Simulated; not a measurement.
Species: NO3, net charge -1, singlet state. It need not be the lowest isomer of its formula. Whether it binds its extra electron was not tested at this geometry. SMILES: O=NO[O-]
Geometry from a B3LYP-D3(BJ)/def2-TZVP optimisation:
```
O
N 1 1.3588
O 2 1.2128 1 116.32
O 1 1.3837 2 118.35 3 0.00
```
Charge -1, spin multiplicity 1.

Parts of the frozen-core correlation energy in STO-3G (hartree). Frozen orbitals: 4; correlated occupied orbitals by spin: 12 and 12; virtual: 4 and 4. No spin-orbit coupling. No relativistic terms. The restricted reference is unstable.

```csv
term,value
reference (HF),-274.95094
MP2 opposite-spin,-0.14983
MP2 same-spin,-0.04245
CCSD correlation,-0.22144
(T),-0.01861
FCI minus CCSD(T),-0.00613
T1 diagnostic,0.043
largest doubles amplitude,0.121
```
